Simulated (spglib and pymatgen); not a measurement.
Space group Fm-3m (No. 225); a = 8.655 Å, b = 8.655 Å, c = 8.655 Å, α = 90.00°, β = 90.00°, γ = 90.00°

| atom | site | symmetry | x | y | z |
|---|---|---|---|---|---|
| Ba | 8c | -43m | 0.2500 | 0.2500 | 0.2500 |
| La | 4a | m-3m | 0.0000 | 0.0000 | 0.0000 |
| Ir | 4b | m-3m | 0.5000 | 0.5000 | 0.5000 |
| O | 24e | 4m.m | 0.0000 | 0.0000 | 0.2707 |

Q: Do the factor-group analysis of the Γ-point phonons.

A: Point group m-3m, 10 atoms in the primitive cell, 30 modes. Γ = A1g + Eg + T1g + 2T2g + 5T1u + T2u. Acoustic: T1u. IR active: 4T1u. Raman active: A1g + Eg + 2T2g. Silent: T1g + T2u. (Labels as in phonopy's character tables, standard setting.)

Coordinates from mp-1080123 of the Materials Project (computed, not measured). (spglib and pymatgen; tolerance 0.01 Å.)
